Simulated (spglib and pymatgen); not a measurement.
The cell below is in an arbitrary setting: basis, origin, orientation and order of atoms are not standard.

```
Sm3Cu3Sb4
1.0
    5.83335    13.00936    -7.31604
   -5.01224    -5.38183    -3.99357
   -1.06900     7.67620    -3.15729
Cu Sb Sm
6 8 6
Direct
  0.71334   0.52794   0.25136
  0.58834   0.02794   0.62636
  0.08834   0.27794   0.37636
  0.96334   0.65294   0.37636
  0.46334   0.77794   0.25136
  0.21334   0.15294   0.62636
  0.83834   0.90294   0.59320
  0.68018   0.40294   0.56768
  0.99650   0.56110   0.59320
  0.18018   0.40294   0.56768
  0.83834   0.90294   0.09320
  0.33834   0.24478   0.75136
  0.49650   0.06110   0.09320
  0.33834   0.74478   0.75136
  0.96334   0.27794   0.25136
  0.08834   0.77794   0.87636
  0.58834   0.52794   0.12636
  0.46334   0.65294   0.87636
  0.21334   0.02794   0.25136
  0.71334   0.15294   0.12636
```

Problem. What is the symmetry of this crystal? Give space group, standard cell and sites.

Solution. Cubic, point group -43m, Pearson symbol cI40; the primitive cell holds 20 atoms. Sites, in one of the equivalent choices of origin:

Space group I-43d (No. 220); a = b = c = 9.6633 Å, α = β = γ = 90.00°

```tsv
atom	site	symmetry	x	y	z
Sm	12b	-4..	0.1250	0.5000	0.2500
Cu	12a	-4..	0.0000	0.2500	0.3750
Sb	16c	.3.	0.1709	0.1709	0.1709
```

The structure is the DFT-relaxed one (GGA, GGA+U or r2SCAN) of Materials Project entry mp-1188666. Worked out with spglib and pymatgen to 0.01 Å.
